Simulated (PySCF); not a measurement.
Gas-phase reaction: SiHCl₂ + SiH₄ → 2 SiH₂Cl + H

Energies from PySCF, thermal terms from the rigid-rotor harmonic-oscillator model, ideal gas at 1 bar. † marks an energy on the PBE0/def2-TZVP geometry and frequencies; other levels use their own. MP2 freezes the core. 6-31G* has spherical d functions here. Open shells (unrestricted): SiHCl₂ (multiplicity 2), SiH₂Cl (multiplicity 2), H (multiplicity 2); the rest are closed-shell singlets. B3LYP is the form with VWN-RPA correlation. SiHCl₂, SiH₂Cl: computed as isolated molecules; such fragments, hydroxides, amides, oligomers or adducts are transient or little studied in the gas. MP2 isn't extrapolated to the basis-set limit; its ΔH°(298 K) is 365.4 kJ in def2-SVP and 377.8 kJ in def2-TZVPP. The harmonic model lacks anharmonicity and excited electronic states, which grow with temperature; levels with a mode under 35 cm⁻¹ are left out.

ΔH° and ΔS° at 298 K: B3LYP/6-31G* 383 kJ, 138 J/K; M06-2X/def2-TZVP† 378 kJ, 138 J/K; MP2/def2-SVP† 365 kJ, 138 J/K.

### Question
With the heat capacities included, give log10 K (1 bar) at 800, 1000, 1600, 1800, 2500 K from B3LYP/6-31G*, M06-2X/def2-TZVP†, MP2/def2-SVP†.

### Answer
```tsv
T (K)	B3LYP/6-31G*	M06-2X/def2-TZVP†	MP2/def2-SVP†
800	-17.6	-17.3	-16.4
1000	-12.5	-12.3	-11.6
1600	-4.9	-4.7	-4.3
1800	-3.5	-3.3	-3.0
2500	-0.3	-0.2	0.0
```
